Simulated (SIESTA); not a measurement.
SIESTA 5.4.2, DFT, PBE, numerical atomic orbitals DZP, PseudoDojo PBE standard norm-conserving (rewritten from UPF to PSML): Cs4Sb2O5, supercell, atoms displaced (from the phase in space group 8, mp-553374) (O5Sb2Cs4), 11 atoms. Basis and mesh were picked for this test and aren't claimed converged.

* **cell**: 6.37, 6.37, 8.16 Å; 97.6, 97.6, 66.2°
* **distance to the nearest atom**: 1.88 to 3.08 Å
* **task**: scf
* **k mesh**: 4×4×4
* **PAO.BasisSize**: DZP
* **PAO.EnergyShift**: 0.01 Ry
* **MeshCutoff**: 300 Ry
* **ElectronicTemperature**: 300 K
* **MaxSCFIterations**: 200
* **SCF.DM.Tolerance**: 0.0001
* **Diag.ParallelOverK**: true
* **SolutionMethod**: diagon (default)
* **Diag.Algorithm**: Divide-and-Conquer (default)
* **SCF.H.Tolerance**: 0.001 eV (default)
* **k-points**: 44
* **basis orbitals**: 137
* **electrons**: 96
* **real-space mesh**: 64×64×90

Settings of this run: SCF.Mixer.Method = linear, SCF.Mixer.Weight = 0.25, SCF.Mixer.History = 6, SCF.Mix = Hamiltonian, SCF.Mixer.Restart = 0; 2 ranks.

| iteration | FreeEng (eV) | dDmax | dHmax (eV) |
|---|---|---|---|
| 1 | -9719.318901 | 0.860043 | 14.615252 |
| 2 | -9737.194782 | 0.246967 | 2.915498 |
| 3 | -9737.986932 | 0.045992 | 1.319008 |
| 4 | -9738.084064 | 0.019518 | 0.871079 |
| 5 | -9738.123112 | 0.013513 | 0.582057 |
| 6 | -9738.140632 | 0.009744 | 0.389202 |
| 7 | -9738.148671 | 0.007003 | 0.261066 |
| 8 | -9738.152414 | 0.004995 | 0.175354 |
| 9 | -9738.154178 | 0.003553 | 0.117886 |
| 10 | -9738.155016 | 0.002520 | 0.079276 |
| 11 | -9738.155418 | 0.001785 | 0.053310 |
| 12 | -9738.155612 | 0.001263 | 0.035836 |
| 13 | -9738.155706 | 0.000893 | 0.024076 |
| 14 | -9738.155752 | 0.000631 | 0.016162 |
| 15 | -9738.155774 | 0.000445 | 0.010906 |
| 16 | -9738.155785 | 0.000314 | 0.007456 |
| 17 | -9738.155791 | 0.000222 | 0.005099 |
| 18 | -9738.155794 | 0.000160 | 0.003540 |
| 19 | -9738.155795 | 0.000117 | 0.002474 |
| 20 | -9738.155796 | 0.000085 | 0.001804 |
| 21 | -9738.155796 | 0.000063 | 0.001317 |
| 22 | -9738.155796 | 0.000046 | 0.000962 |

It converged after 22 SCF iterations.

Which change of one setting makes this cycle converge in far fewer steps?

One answer among several that fit: SCF.Mixer.Method = Broyden (11 SCF iterations), all else kept. The first change moves the result by: energy under 0.001 meV/atom, forces (largest component) 0.58 meV/Å, pressure under 0.001 GPa. Counts are of single runs.
